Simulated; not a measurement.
The gradient vanishes at this geometry of C4B2 (point group C2v).

```xyz
6

B     -0.5330    -1.3433     0.0000
C      0.9031    -1.5078     0.0000
C      0.3587     0.0000     0.0000
C     -1.0989     0.0000     0.0000
B     -0.5330     1.3433     0.0000
C      0.9031     1.5078     0.0000
```
Charge 0, spin multiplicity 1.

Question: A frequency calculation with PBE0-D3(BJ)/def2-TZVP, restricted as run follows. What does it show?

Answer: Saddle of order 3, 349i, 296i, 156i cm⁻¹. Vibrational wavenumbers (cm⁻¹): 349i, 296i, 156i, 448, 491, 611 (the lowest ones). The lowest imaginary mode moves mainly C3. Stepping along it and relaxing lowers the energy by 0.24 kcal/mol: the network is kept, and the end is planar, 9 bonds (2 B with 3 neighbours, 2 C with 2 neighbours, 1 C with 3 neighbours, 1 C with 5 neighbours) (that point against this one: C–C 1.48/1.50/1.70 against 1.46/1.60 Å; B–C 1.43/1.45/1.48/1.56/1.68 against 1.45/1.46/1.61 Å), and the point group is then Cs (first-order saddle, 280i cm⁻¹). Further pushes lead 55.1 kcal/mol lower still, to a minimum (three-dimensional, 7 bonds (1 B with 2 neighbours, 1 B with 3 neighbours, 3 C with 2 neighbours, 1 C with 3 neighbours); C1). The finite-difference Hessian keeps the D3 coordination weights fixed. Another start of this set ends 32.3 kcal/mol lower than the final point (planar, 9 bonds (1 B with 3 neighbours, 1 B with 5 neighbours, 2 C with 2 neighbours, 2 C with 3 neighbours); C2v). The multiplicity was held at 1; other spin states were not compared, and one may lie lower.
